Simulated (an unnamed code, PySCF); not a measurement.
Gas-phase reaction (SMILES): F[Si](F)(F)Cl [chloro(trifluoro)silane] + N (NH3) -> N[Si](F)(F)F + Cl (HCl); ammonia cleaves one Si-Cl bond, a model of a ligand-exchange step.

Structures are relaxed separately at B3LYP-D3(BJ)/def2-TZVP in the unnamed code, one conformer each, not searched for the lowest. Valence correlation only, unless marked. No spin-orbit coupling. Non-relativistic. CBS(X,Y): correlation extrapolated as X^-3; Hartree-Fock from the larger set. Thermal terms are rigid-rotor harmonic-oscillator values from B3LYP-D3(BJ) frequencies (unnamed code or PySCF) at 298.15 K and 1 atm. 1 Eh = 627.5095 kcal/mol.

| species | E, CCSD(T)/CBS(aug-cc-pV(T+d)Z,aug-cc-pV(Q+d)Z) (unnamed code) (Eh) | E, PBE/def2-TZVPD (unnamed code) (Eh) | H - E (Eh) |
|---|---|---|---|
| F[Si](F)(F)Cl | -1048.48951 | -1049.02784 | 0.01742 |
| N (NH3) | -56.50411 | -56.51037 | 0.03799 |
| N[Si](F)(F)F | -644.60844 | -644.90119 | 0.04235 |
| Cl (HCl) | -460.37804 | -460.62833 | 0.01000 |

Task: Work out ΔE and ΔH at 298.15 K at the first level, then ΔH at the second.

Result: 
1. ΔE = [(-644.60844) + (-460.37804)] - [(-1048.48951) + (-56.50411)] = 0.00714 Eh = 4.5 kcal/mol at CCSD(T)/CBS(aug-cc-pV(T+d)Z,aug-cc-pV(Q+d)Z).
2. The terms H - E add up to -0.00306 Eh, so ΔH = (0.00714 + (-0.00306))×627.5095 = 2.6 kcal/mol.
3. At PBE/def2-TZVPD the same steps give ΔE = 5.5 and ΔH = 3.5 kcal/mol, a shift of +0.9 from the first level.
4. These values are not checked against measurement here, since the tables used lack a sound gas-phase enthalpy of formation for at least one species.
